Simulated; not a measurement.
The gradient vanishes at this geometry of C4B2.

```xyz
6

B     -0.5368    -1.3378     0.0000
C      0.9007    -1.5353     0.0000
C      0.3734     0.0776     0.0000
C     -1.1050    -0.0287     0.0000
B     -0.5380     1.3398     0.0000
C      0.9056     1.4849     0.0000
```
Charge 0, spin multiplicity 1.

Is this stationary point a minimum or a saddle point for PBE0-D3(BJ)/def2-TZVP, restricted? Give the evidence from the Hessian.

First-order saddle, 280i cm⁻¹. Modes (cm⁻¹): 280i, 61, 379, 463, 478, 548, 706, 844, 1129, 1216, 1351, 1441. The lowest imaginary mode moves mainly B1, C2, B5, C6. Stepping along it and relaxing lowers the energy by 55.1 kcal/mol: the atoms rearrange to a network that is three-dimensional, 7 bonds (1 B with 2 neighbours, 1 B with 3 neighbours, 3 C with 2 neighbours, 1 C with 3 neighbours), and the point group is then C1 (minimum). The finite-difference Hessian keeps the D3 coordination weights fixed. Another start of this set ends 32.3 kcal/mol lower than the final point (planar, 9 bonds (1 B with 3 neighbours, 1 B with 5 neighbours, 2 C with 2 neighbours, 2 C with 3 neighbours); C2v). The multiplicity was held at 1; other spin states were not compared, and one may lie lower.
